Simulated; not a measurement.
A run for the program: R-r2SCAN/def2-TZVPP on C2H6GeO (SMILES C=[CH][GeH2][OH]), a point of a torsion scan.

Input for the program:
```yaml
crystal:
  periodic: [false, false, false]
  atoms:
    - {symbol: C, position_ang: [1.84253410, -0.05661796, 0.09759467]}
    - {symbol: C, position_ang: [0.65781111, 0.08849236, -0.47160160]}
    - {symbol: Ge, position_ang: [-1.01943872, 0.38316956, 0.48368583]}
    - {symbol: O, position_ang: [-2.15796031, -0.80142456, -0.12476724]}
    - {symbol: H, position_ang: [1.96553611, 0.00286917, 1.16767988]}
    - {symbol: H, position_ang: [2.74190549, -0.23434722, -0.47358406]}
    - {symbol: H, position_ang: [0.57478008, 0.01884833, -1.54994268]}
    - {symbol: H, position_ang: [-1.65983736, 1.71103862, 0.17197057]}
    - {symbol: H, position_ang: [-0.88732222, 0.21127830, 1.98058132]}
    - {symbol: H, position_ang: [-2.53443591, -1.42320488, 0.49146417]}
basis:
  gaussian:
    orbitals: def2-TZVPP
hamiltonian:
  xc: {name: r2SCAN}
scf: {lower_state_search: off}
```

The log:

```
WARN dft: RAYON_NUM_THREADS=1 ignored (pool sized by the plan → 1); use --threads N
Functional definition: r2SCAN
these checks for a lower state are left out or cut short: stability, starts, cluster_reference, orbital_swaps, neighbouring_geometries, increment
integrals: 0.14 GiB planned
1223 factors; their error is unknown
mean field: 1.00 GiB planned
mean field evaluation 1: about -60723.8855 eV, gradient 8.0e1 eV
mean field evaluation 2: about -60695.9970 eV, gradient 1.4e2 eV
mean field evaluation 4: about -60735.7001 eV, gradient 1.1e1 eV
mean field evaluation 8: about -60735.9508 eV, gradient 1.2e-1 eV
mean field evaluation 16: about -60735.9311 eV, gradient 6.6e-4 eV
mean field -60735.93114616 eV, -2232.0043013285 hartree, gradient 3.4e-6 eV, S^2 0.000000; 0 other end points of the search recorded, 0 dependent functions left out
reference -60735.93115777 eV, -2232.0043017553 hartree; 29, 29 occupied and 196, 196 virtual orbitals, 1223 factors
Total energy: -60735.93115777 eV, -2232.0043017553 hartree
Checks for a lower state left out: stability, starts, cluster_reference, orbital_swaps, neighbouring_geometries, increment
```

Self-consistency was reached.

Cost: about 4 core-seconds (a rough figure).
